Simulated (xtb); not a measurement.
Harmonic IR lines of one isomer of C9H6BNS, unscaled. All values below come from GFN2-xTB in xtb.

wavenumber (cm⁻¹): 807 (w), 813 (m), 1073 (w), 1143 (w), 1190 (w), 1209 (m), 1287 (w), 1411 (w), 1440 (w), 1496 (m), 1533 (w), 1572 (w), 2375 (vs), 2654 (s), 2698 (m), 3092 (w), 3105 (w), 3125 (vw)

Task: Name which structure gives these lines.
A) `Bc1cc2ccsc2cc1C#N`
B) `Bc1cc2cccc(C#N)c2s1`
C) `Bc1cc2cc(C#N)ccc2s1`
D) `Bc1cc(C#N)cc2ccsc12`

Result: C, `Bc1cc2cc(C#N)ccc2s1`
